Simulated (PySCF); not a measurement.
Gas-phase reaction: 6 AlCl2NH2 ⇌ 2 AlCl3.NH3 + 3 AlH2Cl + AlCl3 + 2 N2

Method: PySCF energies plus ideal-gas RRHO corrections (1 bar). † marks an energy on the PBE0/def2-TZVP geometry and frequencies; other levels use their own. 6-31G* has spherical d functions here. All species are closed-shell singlets. B3LYP is the form with VWN-RPA correlation. Adducts (AlCl3.NH3) have no counterpoise correction, and HF, PBE, BLYP, B3LYP and PBE0 lack dispersion. AlCl2NH2, AlH2Cl: computed as isolated molecules; such fragments, hydroxides, amides, oligomers or adducts are transient or little studied in the gas.

B3LYP/6-31G* gives ΔH°(298 K) = 305 kJ.

What do HF/6-31G*, HF/def2-TZVP†, PBE0/def2-SVP† give?

HF/6-31G*: 189 kJ; HF/def2-TZVP†: 298 kJ; PBE0/def2-SVP†: 403 kJ. For scale, ΔH°(298 K) is 305 kJ at this level, 415 kJ at ωB97M-V/def2-TZVP†, and runs from 189 to 599 kJ over the 19 levels computed († marks an energy on the PBE0/def2-TZVP geometry).
